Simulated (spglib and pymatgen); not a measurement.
CsCrF4: one structure

```cif
data_Cr3Cs3F12
_chemical_formula_sum 'Cs3 Cr3 F12'
_space_group_name_H-M_alt 'P-62m'
_space_group_IT_number 189
_space_group_name_Hall 'P -6 -2'
_cell_length_a 9.84031
_cell_length_b 9.84031
_cell_length_c 3.96419
_cell_angle_alpha 90.000
_cell_angle_beta 90.000
_cell_angle_gamma 120.000
loop_
_atom_site_label
_atom_site_type_symbol
_atom_site_symmetry_multiplicity
_atom_site_Wyckoff_symbol
_atom_site_fract_x
_atom_site_fract_y
_atom_site_fract_z
_atom_site_occupancy
Cs1 Cs 3 g 0.42838 0.42838 0.50000 1
Cr1 Cr 3 f 0.00000 0.22399 0.00000 1
F1 F 6 j 0.15985 0.43764 0.00000 1
F2 F 3 f 0.16891 0.16891 0.00000 1
F3 F 3 g 0.78134 0.78134 0.50000 1
```

Treat the ions as point charges Cs +1, Cr +3, F -1: what are the Madelung potentials and the lattice sum per formula unit?

Ewald energy -73.89 eV per CsCrF4 (-7130 kJ/mol). Potentials: Cs (3g) -8.87 V, Cr (3f) -29.17 V, F (6j) 10.65 V, F (3f) 15.31 V, F (3g) 14.79 V (zero of potential: the cell average). This is the point-charge term alone, without repulsion, polarisation or covalency.

The structure is the DFT-relaxed one (GGA, GGA+U or r2SCAN) of Materials Project entry mp-27149. By spglib and pymatgen, symprec 0.01 Å.
